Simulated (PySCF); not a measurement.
Gas-phase reaction: 2 GeHF₃ ⇌ GeH₂F₂ + GeF₂ + F₂

Energies from PySCF (xtb for GFN2), thermal terms from the rigid-rotor harmonic-oscillator model, ideal gas at 1 bar. † marks an energy on the PBE0/def2-TZVP geometry and frequencies; other levels use their own. CCSD(T) freezes the core. All species are closed-shell singlets. B3LYP is the form with VWN-RPA correlation. Ge: all electrons, no relativistic terms. GeHF₃, GeH₂F₂: computed as isolated molecules; such fragments, hydroxides, amides, oligomers or adducts are transient or little studied in the gas. CCSD(T) isn't extrapolated to the basis-set limit; its ΔH°(298 K) is 694.1 kJ in def2-SVP and 715.7 kJ in def2-TZVPP. The harmonic model lacks anharmonicity and excited electronic states, which grow with temperature; levels with a mode under 35 cm⁻¹ are left out.

ΔH° and ΔS° at 298 K: B3LYP/def2-TZVP† 658 kJ, 161 J/K; CCSD(T)/def2-SVP† 694 kJ, 161 J/K; GFN2-xTB 408 kJ, 150 J/K; HF/def2-TZVP† 767 kJ, 161 J/K.

Q: With the heat capacities included, give log10 K (1 bar) at 800, 1200, 1400, 1600, 2500 K from B3LYP/def2-TZVP†, CCSD(T)/def2-SVP†, GFN2-xTB, HF/def2-TZVP†.

A: 
```csv
T (K),B3LYP/def2-TZVP†,CCSD(T)/def2-SVP†,GFN2-xTB,HF/def2-TZVP†
800,-34.7,-37.1,-19.0,-41.8
1200,-20.5,-22.1,-10.3,-25.3
1400,-16.5,-17.9,-7.8,-20.6
1600,-13.5,-14.7,-6.0,-17.0
2500,-6.0,-6.7,-1.4,-8.3
```
